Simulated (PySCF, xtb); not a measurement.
C₂H₃BF₂O, SMILES B1(F)OC[C@H]1F.

Harmonic wavenumbers (cm⁻¹) from xtb 6.7.1 with GFN2-xTB at its own minimum, in rising order: 162, 184, 313, 420, 571, 599, 764, 905, 1006, 1037, 1097, 1110, 1134, 1149, 1241, 1290, 1412, 1448, 2945, 2988, 2997.

**Question.** What does PySCF 2.14.0 with PBE-D3(BJ)/def2-SVP give at its own minimum? (An estimate is asked for; the answer gives what the named calculation found.)

**Answer.** 138, 181, 340, 437, 600, 622, 784, 865, 928, 1010, 1103, 1118, 1149, 1158, 1267, 1356, 1417, 1507, 2992, 2998, 3072. Paired by order, the mean absolute difference is 29 cm⁻¹ and the zero-point energies are 35.4 and 35.8 kcal/mol.
